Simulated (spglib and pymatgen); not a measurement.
```
Cs2Pd(IBr2)2
1.0
   -4.34937     4.34937     4.56600
    4.34937    -4.34937     4.56600
    4.34937     4.34937    -4.56600
Cs Pd I Br
2 1 2 4
Direct
  0.75000   0.25000   0.50000
  0.25000   0.75000   0.50000
  0.00000   0.00000   0.00000
  0.34239   0.34239   0.00000
  0.65761   0.65761   0.00000
  0.20181   0.20181   0.40362
  0.79819   0.79819   0.59638
  0.20181   0.79819   0.00000
  0.79819   0.20181   0.00000
```

Q: Give the reciprocal lattice vectors (with 2π) and the volume of the Brillouin zone.

A: rows in 1/Å:
```
0.0000  0.7223  0.6880
0.7223  0.0000  0.6880
0.7223  0.7223  0.0000
```

Zone volume 0.7179 Å⁻³.

Q: Reduce the Γ-centred 6×6×6 Monkhorst–Pack mesh by symmetry and time reversal: how many points are left?

A: 30 of 216.

Q: Give a standard band path and its points in this reciprocal basis.

A: This is not unique; one that fits is the path of Hinuma et al. (seekpath, lattice type tI2): Γ–X, X–P, P–N, N–Γ, Γ–M, M–S, S_0–Γ, X–R, G–M.

```csv
point,k1,k2,k3
Γ,0.0000,0.0000,0.0000
X,0.0000,0.0000,0.5000
P,0.2500,0.2500,0.2500
N,0.0000,0.5000,0.0000
M,0.5000,0.5000,-0.5000
S,0.4768,0.5232,-0.4768
S_0,-0.4768,0.4768,0.4768
R,-0.4537,0.4537,0.5000
G,0.5000,0.5000,-0.4537
```

Coordinates from mp-543024 of the Materials Project (computed, not measured). (spglib and pymatgen; tolerance 0.01 Å.)
